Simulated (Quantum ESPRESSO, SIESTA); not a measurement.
A SIESTA input for a self-consistent single point of SnO (P1, 4 atoms in the cell) (DFT, GGA PBE, numerical atomic orbitals DZP, PseudoDojo PBE standard norm-conserving potentials (rewritten from UPF to PSML)):

```
# files in the folder: Sn.psml O.psml (PseudoDojo PBE standard)
SystemName  SnO
SystemLabel siesta

NumberOfAtoms                4
NumberOfSpecies              2
%block ChemicalSpeciesLabel
  1 50 Sn
  2 8 O
%endblock ChemicalSpeciesLabel
LatticeConstant              1.0 Ang
%block LatticeVectors
     3.791260000    0.000000000    0.000000000
     0.000000000    3.791260000    0.000000000
     0.000000000    0.000000000    4.828868000
%endblock LatticeVectors
AtomicCoordinatesFormat      ScaledCartesian
%block AtomicCoordinatesAndAtomicSpecies
     1.913919038   -0.083168871    3.706716339  1
    -0.041123797    1.910635807    1.192913893  1
     1.838685275    1.902939549   -0.043623994  2
     0.079775693    0.060853514   -0.027138238  2
%endblock AtomicCoordinatesAndAtomicSpecies

XC.functional                GGA
XC.authors                   PBE
PAO.BasisSize                DZP
PAO.EnergyShift              0.01 Ry
MeshCutoff                   300 Ry
%block kgrid.MonkhorstPack
    7   0   0  0.0
    0   7   0  0.0
    0   0   6  0.0
%endblock kgrid.MonkhorstPack
OccupationFunction           FD
ElectronicTemperature        232.09 K

MaxSCFIterations             150
SCF.Mixer.Method             Broyden
SCF.Mixer.Weight             0.1
SCF.Mixer.History            8
SCF.DM.Tolerance             1.0E-04
Diag.ParallelOverK           true
WriteForces                  true
```

Task: Translate this input to Quantum ESPRESSO.

Result: One input that does it (others would too):

```fortran
&control
 calculation = 'scf',
 prefix = 'SnO',
 outdir = './tmp',
 pseudo_dir = './',
 tprnfor = .true.,
 tstress = .true.,
/
&system
 ibrav = 0,
 nat = 4,
 ntyp = 2,
 ecutwfc = 40,
 ecutrho = 200,
 occupations = 'smearing',
 smearing = 'fermi-dirac',
 degauss = 0.00147,
/
&electrons
 conv_thr = 1.0d-10,
/
ATOMIC_SPECIES
Sn   118.7100  sn_pbe_v1.4.uspp.F.UPF
O     15.9990  o_pbe_v1.2.uspp.F.UPF
CELL_PARAMETERS angstrom
   3.7912600000     0.0000000000     0.0000000000
   0.0000000000     3.7912600000     0.0000000000
   0.0000000000     0.0000000000     4.8288680000
ATOMIC_POSITIONS angstrom
Sn    1.9139190382   -0.0831688706    3.7067163387
Sn   -0.0411237972    1.9106358071    1.1929138930
O     1.8386852748    1.9029395493   -0.0436239935
O     0.0797756929    0.0608535143   -0.0271382382
K_POINTS automatic
7 7 6  0 0 0
```

Basis settings and potentials, where a program has them, do not carry over. This input uses DFT, PBE, plane waves, GBRV 1.5 ultrasoft (PBE) pseudopotentials.

The starting cell has typed, rounded lattice constants, without a prior relaxation at this level. Its lattice was rescaled by a random factor within 2.5 % of one. For this run, on top of that: atoms moved at random.
